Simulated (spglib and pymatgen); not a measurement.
Input:

```
CELL_PARAMETERS angstrom
      2.63911    -4.42200     0.00000
      2.63911     4.42200     0.00000
      0.00000     0.00000     4.14468
ATOMIC_POSITIONS crystal
  Ce 0.50000 0.50000 0.00000
  Ga 0.00000 0.50000 0.50000
  Ga 0.50000 0.00000 0.50000
  Cu 0.16013 0.83987 0.00000
  Cu 0.83987 0.16013 0.00000
  Cu 0.00000 0.00000 0.50000
```

### Question
Find the space group, the conventional cell and the occupied Wyckoff positions.

### Answer
Orthorhombic, point group mmm, Pearson symbol oS12; the primitive cell holds 6 atoms. Sites, in one of the equivalent choices of origin:

Space group Cmmm (No. 65); a = 5.278 Å, b = 8.844 Å, c = 4.145 Å, α = 90.00°, β = 90.00°, γ = 90.00°

```
atom  site  symmetry       x       y       z
----  ----  --------  ------  ------  ------
Ce      2b       mmm  0.0000  0.5000  0.0000
Ga      4f     ..2/m  0.2500  0.2500  0.5000
Cu      4i       m2m  0.0000  0.1601  0.0000
Cu      2d       mmm  0.5000  0.5000  0.5000
```

The structure is the DFT-relaxed one (GGA, GGA+U or r2SCAN) of Materials Project entry mp-1226676. Analysis: spglib and pymatgen, 0.01 Å.
